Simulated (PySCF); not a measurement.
All values below come from PBE-D3(BJ)/def2-TZVP // B3LYP-D3(BJ)/def2-TZVP in PySCF. Isolated molecules, 0 K electronic values unless said otherwise. One relaxed conformer stands for a flexible species; it need not be the lowest. Excitations are Tamm–Dancoff values on a coarser integration grid. The basis has no diffuse functions, so Rydberg states are missing or too high.

Reference species (SMILES): `BC=C` (neutral, multiplicity 1).

```
Item                     Result
----------------------  -------
S1 excitation (TDA)     4.73 eV
S1 oscillator strength    0.000
T1 excitation (TDA)     3.59 eV
```

Changed species: `C=BC`.

**Question.** Predict the effect on the S1 excitation (TDA), S1 oscillator strength and T1 excitation (TDA).

**Answer.** the S1 excitation (TDA) falls by 1.29 eV, to 3.44 eV; the S1 oscillator strength hardly moves; the T1 excitation (TDA) drops by 0.58 eV, to 3.01 eV.
